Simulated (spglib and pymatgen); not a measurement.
```
TbGeAu
1.0
    4.42618     0.00000     0.00000
   -2.21309     3.83318     0.00000
    0.00000     0.00000     7.40908
Tb Ge Au
2 2 2
Direct
  0.00000   0.00000   0.74924
  0.00000   0.00000   0.24924
  0.66667   0.33333   0.95750
  0.33333   0.66667   0.45750
  0.66667   0.33333   0.53327
  0.33333   0.66667   0.03327
```

Compute the reciprocal basis b1, b2, b3 (a_i·b_j = 2π δ_ij).

rows in 1/Å:
```
1.4196  0.8196  0.0000
0.0000  1.6392  0.0000
0.0000  0.0000  0.8480
```

Zone volume 1.973 Å⁻³.

How many irreducible k-points remain of a Γ-centred 12×12×6 mesh, with time reversal?

76 of 864.

Coordinates from mp-1019278 of the Materials Project (computed, not measured). By spglib and pymatgen, symprec 0.01 Å.
